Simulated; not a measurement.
# Sc2NOF MXene monolayer in a perpendicular field, part 2 of 2

Aim: how the Sc2NOF MXene monolayer screens a field along its normal, and what the field does to its bands. A positive field points along +c.

Plane-wave DFT, PBE-D3(BJ), built-in PAW.

So far, gap on the k-mesh (eV): step 2 (relaxing the slab) 3.66.

### 3. Atoms held, field 0

A sawtooth potential applies the field, turning back in the middle of the vacuum. With the dipole correction the typed value is the field outside the slab. The induced dipole is small, so the SCF threshold is tight.

The cell differs from the one that the last finished run ended in (c 40.551 → 22.553 Å).

File input.yaml:

```yaml
crystal:
  lattice:
    - [3.2201779663, 0.0, 0.0]
    - [-1.6100889831, 2.7887559235, 0.0]
    - [0.0, 0.0, 22.553441748]
  atoms:
    - { symbol: F, position: [0.3333333333, 0.6666666667, 0.3990521757] }
    - { symbol: Sc, position: [0.6666666667, 0.3333333333, 0.4515975634] }
    - { symbol: "N", position: [0.0, 0.0, 0.4978837976] }
    - { symbol: Sc, position: [0.3333333333, 0.6666666667, 0.5683037384] }
    - { symbol: O, position: [0.6666666667, 0.3333333333, 0.6009478243] }
kpoints:
  mp_grid: { grid: [18, 18, 1] }
  band_path:
    path: [[0, 0, 0], [0.5, 0, 0], [0.33333333, 0.33333333, 0], [0, 0, 0]]
    npoints: 16
hamiltonian:
  xc: pbe
  dispersion: d3bj
scf:
  occupations: { method: fermi_dirac, width: 0.02585 }
  convergence: { dr2_threshold: 1.0e-10 }
efield:
  axis: 3
  dipole_correction: true
  ramp_position: 0.97
  ramp_width: 0.06
  amplitude: 0
output:
  dos: { projected: true, e_range: [-6, 5] }
  write_potential: true
  write_density: true
  volumetric_format: npy
  elf: true
```

Command:

```console
$ dft run input.yaml --threads 2 --pin off --max-ram 3072MiB --backend cpu --events-out ev --progress --plain --runs-dir out
```

Numbers of over 12 decimals in the logs are rounded to 6 here.

Output:

```text
[...]
Crystal: 5 atoms, lattice volume = 202.536 Å³
Basis set: ecut = 420 eV, 4023 PW (Γ)
Bands: 25, of which v1, the nominal top of the filled ones, is band 20 counted from 1 (19 counted from 0)
Symmetry: 6 space group operations
[...]
k-points: 37 of 324 (time reversal used)
[...]
SCF iter   1: F=—  HF=-6041.465327 eV  |F-HF|=—  |Δ(HF+E_count)|=         —  Δρ=2.27e-3  dr2=3.43e-2  ethr=1.77e-3  p=-0.030 e·Å  D=-2.72e-2 V/Å  ΔV_dip=0.61 eV  dr2_dipole=5.58e-3  V_vac-E_F(+/−)=5.62/5.01 eV  ⟨swp⟩=6.8  Hψ=4447  notcnv=0
efield: sawtooth ramp at fractional position 0.9700 (set: `efield.ramp_position`, or a place that a band, a saddle search or an elastic batch's reference lends), width 0.0600; the density the first Hamiltonian is built on has a dipole p = -0.030 e·Å; the dipole correction subtracts the counter field D = -2.72e-2 V/Å, which shifts the + side's vacuum level by +0.61 eV against the − side's; the planar-averaged density in the ramp window peaks in size at 6.8e-6 e/Å³
[...]
SCF iter   2: F=—  HF=-6041.482681 eV  |F-HF|=—  |Δ(HF+E_count)|=   1.74e-2  Δρ=3.58e-3  dr2=1.20e-1  ethr=8.56e-5  p=-0.086 e·Å  D=-7.71e-2 V/Å  ΔV_dip=1.74 eV  dr2_dipole=2.42e-2  V_vac-E_F(+/−)=6.22/4.48 eV  ⟨swp⟩=3.9  Hψ=2028  notcnv=0  defer=37
[...]
SCF iter  13: F=-6041.460892 eV  HF=-6041.460892 eV  |F-HF|=9.09e-12  |Δ(HF+E_count)|=  2.73e-12  Δρ=7.54e-8  dr2=3.47e-11  ethr=1.00e-12  p=-0.049 e·Å  D=-4.41e-2 V/Å  ΔV_dip=0.99 eV  dr2_dipole=4.67e-12  V_vac-E_F(+/−)=5.79/4.80 eV  ⟨swp⟩=1.1  Hψ=2076  notcnv=0
SCF 1 converged in 13 iterations: F = -6041.460892 eV  dr2 = 3.47e-11
[...]
NSCF: frozen V_eff on 49 k-points
efield: sawtooth ramp at fractional position 0.9700 (kept from the solve that this one continues, or follows in the run), width 0.0600; the density the first Hamiltonian is built on has a dipole p = -0.049 e·Å; the dipole correction subtracts the counter field D = -4.41e-2 V/Å, which shifts the + side's vacuum level by +0.99 eV against the − side's; the planar-averaged density in the ramp window peaks in size at 1.7e-6 e/Å³
[...]
SCF converged after 13 iterations
Free energy (F): -6041.460892 eV
[...]
Internal energy: -6041.460892 eV  (E = F + TS)
E sigma→0 (E₀):  -6041.460892 eV
Fermi energy:    -0.701410 eV
Dipole field:    D = -0.044082 V/Å  (p = -0.049340 e·Å, saw-weighted, corrected)
Work function:   Φ+ = 5.7935 eV   Φ− = 4.7993 eV
Levels:          The Fermi level and band energies are counted from a zero that moves with the ramp; work functions are not
[...]
--- Band table (eV; the first three rows and the last of 37) ---
  k-point 0: bands = [... 16 lower, -4.5477, -2.9469, -2.5266, -2.5266, 1.7408, 1.7408, 2.1051, 3.0782, ... 1 higher]
  k-point 1: bands = [... 16 lower, -4.5241, -2.9520, -2.5696, -2.5464, 1.6840, 1.7738, 2.1654, 2.9290, ... 1 higher]
  k-point 2: bands = [... 16 lower, -4.4559, -3.0456, -2.6079, -2.6002, 1.5720, 1.8691, 2.2379, 2.7974, ... 1 higher]
  k-point 36: bands = [... 16 lower, -4.3210, -3.5548, -3.3948, -2.6079, 1.9095, 2.0004, 2.2538, 3.0702, ... 1 higher]
```

Wall time 15 s (2 threads of Arm Neoverse V2, shared host); peak memory 0.53 GiB; 30 s of CPU time.

Reading the cycles: dr2 is the Hartree energy of the density residual (eV), the measure of convergence; HF is the Harris–Foulkes estimate of the energy, which meets the free energy F at convergence.

This step gave:

```yaml
dipole_along_the_normal: -0.04934 e·Å
gap_along_the_path: 3.656 eV
smallest_direct_gap_along_the_path: 3.904 eV
step_between_the_vacuum_levels: 0.9942 eV
ionisation_energy_upper_face: 7.619 eV
electron_affinity_upper_face: 3.963 eV
ionisation_energy_lower_face: 6.624 eV
gap_the_smaller_of_path_and_mesh: 3.656 eV
```

Running mean over a fixed 2.7 Å (it still follows the layers) of the planar mean; the ramp of the sawtooth is left out. Electron's electrostatic potential energy less the Fermi level against z:

```csv
z (Å),electron's electrostatic potential energy less the Fermi level (eV)
3.0,4.80
3.5,4.80
4.0,4.80
4.5,4.80
5.0,4.80
5.5,4.80
6.0,4.80
6.5,4.78
7.0,4.64
7.5,3.64
8.0,1.64
8.5,-0.765
9.0,-4.06
9.5,-6.83
10.0,-8.68
10.5,-8.55
11.0,-7.92
11.5,-7.84
12.0,-8.08
12.5,-8.01
13.0,-6.79
13.5,-5.40
14.0,-2.76
14.5,0.812
15.0,3.89
15.5,5.44
16.0,5.73
16.5,5.78
17.0,5.79
17.5,5.79
18.0,5.79
18.5,5.79
19.0,5.79
19.5,5.79
```

The density of states has structure finer than the step of the table below, so its rows give means over 0.25 eV, whole bins alone (the curve runs from -6 to 3.46 eV). Peaks (eV: height): -3.790: 9.31, -3.740: 8.23, -3.550: 9.26, -3.130: 9.14, -2.170: 10.4, -2.000: 11.8, -1.890: 10.8.

Table of density of states by energy, zero at the Fermi level of the run, which the smearing sets inside the gap; means over each step:

energy (eV), density of states (states/eV a cell) and a bar:
```
    -4.75        0.0 
    -4.50        2.1 #######
    -4.25        4.5 ################
    -4.00        1.6 ######
    -3.75        6.8 ########################
    -3.50        4.2 ###############
    -3.25        4.9 ##################
    -3.00        4.2 ###############
    -2.75        2.9 ##########
    -2.50        1.9 #######
    -2.25        5.8 #####################
    -2.00        8.3 ##############################
    -1.75        0.8 ###
    -1.50        0.0 
    -1.25        0.0 
    -1.00        0.0 
    -0.75        0.0 
    -0.50        0.0 
    -0.25        0.0 
     0.00        0.0 
     0.25        0.0 
     0.50        0.0 
     0.75        0.0 
     1.00        0.0 
     1.25        0.0 
     1.50        0.0 
     1.75        0.7 ##
     2.00        3.7 #############
     2.25        3.0 ###########
     2.50        2.7 ##########
     2.75        3.0 ###########
     3.00        3.1 ###########
     3.25        2.4 #########
```

Projected DOS per atom over height of the atomic layer and energy from the Fermi level. Layers: F Sc N Sc O from below.

Ten even steps from '_' (0.0 states/eV) to '@' (3.2 states/eV), each cell a mean:
```
__++__..__
__**__::__
__++__..__
__**__..__
__________
__________
__________
__________
__________
__________
__________
__________
__::%%__++
__..**__--
__..--..::
____--::##
____----@@
____::..--
____....::
__________
__________
##________
```
Columns: height of the atomic layer (Å) from 9 to 13.6 (not evenly spaced); rows upwards: energy from the Fermi level (eV) from -5.96 to 3.4.

Electronic bands along the path, in eV, zero at the Fermi level of the run, which the smearing sets inside the gap:

```csv
point,band 17,band 18,band 19,band 20,band 21,band 22,band 23,band 24
Γ,-3.85,-2.25,-1.83,-1.83,2.44,2.44,2.81,3.78
halfway,-3.46,-2.78,-2.09,-1.92,2.00,2.86,3.02,3.68
M,-3.11,-2.76,-2.29,-2.20,1.83,3.53,3.80,3.87
halfway,-3.21,-3.08,-2.42,-1.99,2.06,3.18,3.43,3.81
K,-3.62,-2.85,-2.69,-1.91,2.61,2.70,2.96,3.77
halfway,-3.36,-2.90,-2.16,-1.92,2.19,2.47,3.42,3.65
Γ,-3.85,-2.25,-1.83,-1.83,2.44,2.44,2.81,3.78
```

Electrostatic potential energy in the ca plane at fractional y = 0.333, with atoms of Sc and O within 0.2 Å of it. With pseudopotentials it is smooth inside the atoms' cores, unlike the true potential.

Ten even steps from '0' (-40 eV) to '9' (5 eV), each cell a mean:
```
99999999999999999876435788888778999999999999
99999999999999999862001588997203899999999999
99999999999999999851000478996000799999999999
99999999999999999863001588987313899999999999
99999999999999999886446788888778999999999999
99999999999999999988778888876789999999999999
99999999999999999998888888765678999999999999
99999999999999999988778888876789999999999999
```
Columns run along c (16.0 Å, from fractional 0.12 to 0.83 of the cell; values clipped at the 3rd and 97th percentile), rows up along a (3.2 Å). Atoms in or near the plane, at fractional coordinates: Sc at (0.45, 0.67), O at (0.60, 0.67).

Valence density in the ca plane at fractional y = 0.333, with atoms of Sc and O within 0.2 Å of it. It is the smooth field of the valence electrons, not physical close to the nuclei.

Ten steps, logarithmic in the rise over the least value, from '0' (0.0 e/Å³) to '9' (7.1 e/Å³), each cell a mean:
```
00000000000000000001124665322224554210000000
00000000000000000000137998421235887420000000
00000000000000000000147998521236998520000000
00000000000000000000136897421235787410000000
00000000000000000001123564332224554210000000
00000000000000000002332233433333322100000000
00000000000000000012332223443344321000000000
00000000000000000002232233433233332100000000
```
Columns run along c (16.0 Å, from fractional 0.07 to 0.78 of the cell), rows up along a (3.2 Å). Atoms in or near the plane, at fractional coordinates: Sc at (0.45, 0.67), O at (0.60, 0.67).

ELF in the ca plane at fractional y = 0.333, with atoms of Sc and O within 0.2 Å of it. It is the smooth field of the valence electrons, not physical close to the nuclei.

Ten even steps from '0' (0.00) to '9' (0.82), each cell a mean:
```
00000000011015642331136897520000000000000000
00000000000168684011389899731000000000000000
00000000000186276001498589741000000000000000
00000000000068774011379999631000000000000000
00000000012114532431125787420000000000000000
00000000245520136861121222100000000000000000
00000001256631268972231000000000000000000000
00000000145410136761111232100000000000000000
```
Columns run along c (16.0 Å, from fractional 0.23 to 0.94 of the cell), rows up along a (3.2 Å). Atoms in or near the plane, at fractional coordinates: Sc at (0.45, 0.67), O at (0.60, 0.67).

The gap is 3.66 eV, with the valence edge 7.62 eV and the conduction edge 3.96 eV under the upper vacuum level.

### 4. Atoms held, field 0.1 V/Å

Edit input.yaml of step 3 so:

```diff
@@ -27,5 +27,4 @@
   ramp_width: 0.06
-  amplitude: 0
+  amplitude: 0.1
 output:
-  dos: { projected: true, e_range: [-6, 5] }
   write_potential: true
@@ -33,2 +32 @@
   volumetric_format: npy
-  elf: true
```

Output:

```text
[...]
Crystal: 5 atoms, lattice volume = 202.536 Å³
Basis set: ecut = 420 eV, 4023 PW (Γ)
Bands: 25, of which v1, the nominal top of the filled ones, is band 20 counted from 1 (19 counted from 0)
Symmetry: 6 space group operations
[...]
k-points: 37 of 324 (time reversal used)
[...]
k-point 0: bands = [... 16 lower, -4.5032, -2.9215, -2.5158, -2.5158, 1.7472, 1.7472, 2.0773, 3.0396, ... 1 higher]
  k-point 1: bands = [... 16 lower, -4.4795, -2.9276, -2.5577, -2.5354, 1.6877, 1.7802, 2.1466, 2.9139, ... 1 higher]
  k-point 2: bands = [... 16 lower, -4.4111, -3.0250, -2.5911, -2.5886, 1.5746, 1.8755, 2.2398, 2.7794, ... 1 higher]
  k-point 36: bands = [... 16 lower, -4.2902, -3.5112, -3.3818, -2.5723, 1.9238, 2.0019, 2.2611, 3.0922, ... 1 higher]
[key lines of the parts left out:]
SCF converged after 16 iterations
Free energy (F): -6041.457169 eV
Fermi energy:    -0.687310 eV
Dipole field:    D = -0.022428 V/Å  (p = -0.025103 e·Å, saw-weighted, corrected)
```

The job ended after 17 s (2 threads; peak memory 0.52 GiB).

The dipole is -0.0251 e·Å, 0.0242 e·Å from its value without field, and the gap 3.655 eV.

### 5. Single point, field -0.1 V/Å

Edit input.yaml of step 4 so:

```diff
@@ -27,3 +27,3 @@
   ramp_width: 0.06
-  amplitude: 0.1
+  amplitude: -0.1
 output:
```

Output:

```text
[...]
Crystal: 5 atoms, lattice volume = 202.536 Å³
Basis set: ecut = 420 eV, 4023 PW (Γ)
Bands: 25, of which v1, the nominal top of the filled ones, is band 20 counted from 1 (19 counted from 0)
Symmetry: 6 space group operations
[...]
k-points: 37 of 324 (time reversal used)
[...]
k-point 0: bands = [... 16 lower, -4.5929, -2.9722, -2.5378, -2.5378, 1.7336, 1.7336, 2.1252, 3.0461, ... 1 higher]
  k-point 1: bands = [... 16 lower, -4.5693, -2.9764, -2.5819, -2.5578, 1.6790, 1.7666, 2.1776, 2.9231, ... 1 higher]
  k-point 2: bands = [... 16 lower, -4.5013, -3.0664, -2.6247, -2.6122, 1.5682, 1.8619, 2.2321, 2.8029, ... 1 higher]
  k-point 36: bands = [... 16 lower, -4.3528, -3.5984, -3.4082, -2.6437, 1.8940, 1.9982, 2.2455, 3.0484, ... 1 higher]
[key lines of the parts left out:]
SCF converged after 15 iterations
Free energy (F): -6041.467039 eV
Fermi energy:    -0.715196 eV
Dipole field:    D = -0.065757 V/Å  (p = -0.073600 e·Å, saw-weighted, corrected)
```

The job ended after 16 s (2 threads; peak memory 0.52 GiB).

The dipole is -0.0736 e·Å, -0.0243 e·Å from its value without field, and the gap 3.657 eV.

### 6. Response, atoms held

This step: plane-wave DFT, PBE-D3(BJ), built-in PAW; response to a field along the normal, atoms held.

The dipoles give the slope, and the difference of two potentials shows where the field is screened.

Numbers from this step:

- equivalent conductor thickness p/(ε₀AE): 4.886 Å
- distance between the outer atoms: 4.553 Å

Table of dipole of the cell by applied field:

```csv
applied field (V/Å),dipole of the cell (e·Å)
-0.1000,-0.0736
0.0000,-0.0493
0.1000,-0.0251
```

Local field over the applied field, running mean. From the potentials at -0.1 and 0.1 V/Å; running mean over 2.5 Å. Local field over applied field against z:

z (Å), local field over applied field and a bar from the least value:
```
      4.5      1.000 ##############################
      5.0      1.000 ##############################
      5.5      0.999 ##############################
      6.0      0.995 ##############################
      6.5      0.984 #############################
      7.0      0.947 ############################
      7.5      0.863 #########################
      8.0      0.747 #####################
      8.5      0.617 #################
      9.0      0.480 ############
      9.5      0.341 #######
     10.0      0.241 ####
     10.5      0.176 #
     11.0      0.148 
     11.5      0.140 
     12.0      0.143 
     12.5      0.170 #
     13.0      0.228 ###
     13.5      0.324 ######
     14.0      0.454 ###########
     14.5      0.619 #################
     15.0      0.773 ######################
     15.5      0.896 ##########################
     16.0      0.962 #############################
     16.5      0.988 ##############################
     17.0      0.996 ##############################
     17.5      0.999 ##############################
     18.0      1.000 ##############################
```

The induced electron density oscillates, so the rows of the table below give means over windows of 0.5 Å about each position, cut where the curve ends. Its maxima inside the range that stand out by 2 % of the span (Å: e/Å³ per V/Å): 8.46: 0.00312, 9.16: 0.00151, 10.15: 0.00188, 11.28: 1.6e-4, 12.69: 0.00156, 13.67: -0.00117. Its minima: 8.88: 9.1e-4, 9.59: 1.8e-4, 10.99: -2.6e-4, 11.84: -0.00163, 13.39: -0.00184, 14.24: -0.00360.

Electrons, planar mean, per unit field. Table of induced electron density by z; means over each step:

z (Å), induced electron density (e/Å³ per V/Å) and a bar from the least value:
```
      4.5    0.00000 ################
      5.0    0.00000 ################
      5.5    0.00000 ################
      6.0    0.00002 ################
      6.5    0.00007 ################
      7.0    0.00024 #################
      7.5    0.00078 ####################
      8.0    0.00211 ###########################
      8.5    0.00263 ##############################
      9.0    0.00123 #######################
      9.5    0.00051 ###################
     10.0    0.00147 ########################
     10.5    0.00110 ######################
     11.0   -0.00003 ################
     11.5   -0.00047 #############
     12.0   -0.00127 #########
     12.5    0.00081 ####################
     13.0    0.00028 #################
     13.5   -0.00152 ########
     14.0   -0.00268 ##
     14.5   -0.00300 
     15.0   -0.00148 ########
     15.5   -0.00054 #############
     16.0   -0.00018 ###############
     16.5   -0.00005 ################
     17.0   -0.00001 ################
     17.5    0.00000 ################
     18.0    0.00000 ################
```

The smaller of the gaps on the path and on the k-mesh, counted as 0 under 0.03 eV; in a wide-gap layer a fall can come from a state in the tilted vacuum. The gap stays at 3.66 eV for applied field from -0.1 to 0.1 V/Å.

By hand: between -0.1 and 0.1 V/Å the dipole changes by 0.04850 e·Å, a slope of 0.2425 e·Å²/V. A perfect conductor of thickness t has p = ε₀AEt, so t = 180.95 × 0.2425 / 8.980 = 4.89 Å (e/ε₀ = 180.95 V·Å, A in Å²).

The induced dipole is that of a conductor 4.89 Å thick.

### 7. Summary of results

| Item | Value |
| --- | --- |
| gap without field | 3.66 eV |
| ionisation energy, upper face | 7.62 eV |
| electron affinity, upper face | 3.96 eV |
| step between the vacuum levels | 0.994 eV |
| equivalent conductor thickness, atoms held | 4.89 Å |

**Reading.** The induced dipole equals that of a perfect conductor 4.89 Å thick, while the outer atoms lie 4.55 Å apart; an out-of-plane ε follows only once a thickness t is chosen, by 1 − 1/ε = 4.89 Å / t. The two faces differ: the vacuum level above lies 0.99 eV higher than the one below. The gap stays within 0.01 eV of 3.66 eV over the fields run, up to 0.1 V/Å in size. Semilocal functionals give gaps that are too small, and excitons are not included. The MXene's terminations sit over the metal atoms of its far layer; the site over carbon or nitrogen, which some compounds prefer, was not run.

[Logs are printed without paths, hosts, clocks, repeated set-up lines and the standing remarks that a program may print on its own settings, such as how far it seeks lower states.]

[Hosts, paths, dates, database ids (printed as entryN), source tags and the programs' standing remarks are cut or masked in the printed files.]

[Maps of the electrostatic potential energy from the program leave out the sawtooth potential of an applied field or a dipole correction, so their vacuum need not be flat; planar profiles and work functions include it.]
